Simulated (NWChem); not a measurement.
```
             SMILES    formula       geometry optimised at
-  ----------------  ---------  --------------------------
A    C[O][Be][SiH3]   CH6BeOSi               PBE0/def2-SVP
B  OB([SiH3])[SiH3]    BSi2H7O         PBE-D3(BJ)/def2-SVP
C   F[Si@@H](OC#N)O  CH2FNO2Si  B3LYP/6-31G* (spherical d)
D    [Cl][GeH2][Cl]    GeH2Cl2         PBE-D3(BJ)/def2-SVP
```

Q: Rank by dipole moment, lowest first, as NWChem gives it at TPSS/3-21G. Flexible species stand in one conformer each, which need not be the lowest.

A: B (2.10 D), D (2.85 D), A (3.11 D), C (4.05 D)
